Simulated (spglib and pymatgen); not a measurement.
## YbNi₂: a form to analyse

```yaml
crystal:
  lattice:
    - [0.00000, 3.49310, 3.49310]
    - [3.49310, 0.00000, 3.49310]
    - [3.49310, 3.49310, 0.00000]
  atoms:
    - { symbol: Yb, position: [0.50000, 0.50000, 0.50000] }
    - { symbol: Yb, position: [0.75000, 0.75000, 0.75000] }
    - { symbol: Ni, position: [0.12500, 0.12500, 0.12500] }
    - { symbol: Ni, position: [0.62500, 0.12500, 0.12500] }
    - { symbol: Ni, position: [0.12500, 0.12500, 0.62500] }
    - { symbol: Ni, position: [0.12500, 0.62500, 0.12500] }
```

**Question.** Compute the reciprocal basis b1, b2, b3 (a_i·b_j = 2π δ_ij).

**Answer.** rows in 1/Å:
```
-0.8994   0.8994   0.8994
 0.8994  -0.8994   0.8994
 0.8994   0.8994  -0.8994
```

Zone volume 2.910 Å⁻³.

**Question.** How many irreducible k-points remain of a Γ-centred 6×6×6 mesh, with time reversal?

**Answer.** 16 of 216.

Structure: Materials Project mp-1980, relaxed with DFT. Analysis: spglib and pymatgen, 0.01 Å.
